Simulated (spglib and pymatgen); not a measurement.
## KMn$_{6}$O$_{12}$ structure problem

KMn6O12: tetragonal, a = 9.8180 Å, b = 9.8180 Å, c = 8.6202 Å, α = 90.00°, β = 90.00°, γ = 90.00°.

**Question.** Give the spacings of the planes (-1 2 -1) and (0 -2 3) and the angle between them.

**Answer.** d(-1 2 -1) = 3.912 Å, d(0 -2 3) = 2.480 Å, angle between normals 142.6°; both lie in the zone [432].

**Question.** Compute d for (-2 1 1) and (313) and their interplanar angle.

**Answer.** d(-2 1 1) = 3.912 Å, d(313) = 2.109 Å, angle between normals 95.4°; both lie in the zone [2 9 -5].

**Question.** Give the spacings of the planes (320) and (221) and the angle between them.

**Answer.** d(320) = 2.723 Å, d(221) = 3.220 Å, angle between normals 24.5°; both lie in the zone [2 -3 2].

Coordinates from mp-757832 of the Materials Project (computed, not measured). Worked out with spglib and pymatgen to 0.01 Å.
